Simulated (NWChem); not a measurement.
Species: C2H5AlO2; SMILES C=[CH][Al]([OH])[OH]

```xyz
10

Al    -0.0840    -0.3944     0.0000
C     -0.8139     1.3916     0.0000
C     -0.0177     2.4719     0.0000
H     -1.8982     1.5686     0.0000
H     -0.4120     3.4967     0.0000
H      1.0757     2.3845     0.0000
O      1.6124    -0.5266     0.0000
H      2.1619    -1.3093     0.0000
O     -1.1427    -1.7253     0.0000
H     -0.9408    -2.6603     0.0000
```
Atoms are numbered in this order, from 1.

All runs: NWChem. Pople sets run with spherical d functions. Coordinates come from a PBE0/def2-SVP optimisation. Atomic charges in e: unrestrained fits to the electrostatic potential beside Mulliken populations; buried atoms are poorly determined by the fit.

For level Hartree-Fock/6-31G*:

```
Quantity      Result
------------  ------
ESP Al1         1.27
Mulliken Al1    1.22
ESP C2         -0.48
Mulliken C2    -0.43
Mulliken C3    -0.34
ESP O7         -0.92
Mulliken O7    -0.96
ESP O9         -0.96
Mulliken O9    -0.96
```

### Question
Estimate the same quantities for level B3LYP/def2-SVP.

### Answer
The ESP Al1 is 1.03, the Mulliken Al1 comes out as 0.77 and the ESP C2 comes out as -0.38. The Mulliken C2 is -0.28. The Mulliken C3 is -0.01 and the ESP O7 is -0.78. The Mulliken O7 is -0.46, the ESP O9 is -0.82 and the Mulliken O9 is -0.46.
